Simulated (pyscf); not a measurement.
O=Mo(=O)(SiH₃)–Cl (SMILES [O]=[Mo](=[O])([SiH3])[Cl]) + HS–SH (SMILES SS) → O=Mo(=O)(SiH₃)–S–SH (SMILES [O]=[Mo](=[O])([SiH3])[S]S) + HCl (SMILES Cl) (four-centre exchange; singlet surface; Cl–Mo, H–S broken, Mo–S, Cl–H formed). Single points on ωB97X-D3(BJ)/def2-SVP structures (PySCF, gas phase). Energies in kcal/mol from the separated reactants.

```csv
level,barrier,reaction energy
ωB97X-D3(BJ)/def2-TZVP,1.9,-8.5
r²SCAN/def2-TZVP,…,…
B3LYP-D3(BJ)/def2-TZVP,8.3,-2.5
PBE0-D3(BJ)/def2-TZVP,…,-4.9
ωB97M-D3(BJ)/def2-TZVP,11.5,-2.2
HF/def2-TZVP,40.8,+9.1
```

**Question.** Some entries are withheld; supply them.

**Answer.** 
- r²SCAN/def2-TZVP, barrier: 6.9
- r²SCAN/def2-TZVP, reaction energy: -2.8
- PBE0-D3(BJ)/def2-TZVP, barrier: 5.3

The functionals in the table span 9.6 kcal/mol in this barrier, from ωB97X-D3(BJ) to ωB97M-D3(BJ)/def2-TZVP. On the reactant side the descent ends in an adduct with a Mo–S contact (not fully relaxed), 11.1 kcal/mol under the separated species and 13.0 kcal/mol under the saddle at ωB97X-D3(BJ)/def2-TZVP. On the product side the descent ends in an adduct with a Mo–S contact, 3.4 kcal/mol under the separated species and 13.7 kcal/mol under the saddle at ωB97X-D3(BJ)/def2-TZVP. O=Mo(=O)(SiH₃)–S–SH is closed by a dative Mo–S contact. This is the saddle that the search found; another between the same sides may lie lower. Elements past Kr carry the def2 core potentials, without spin-orbit coupling.
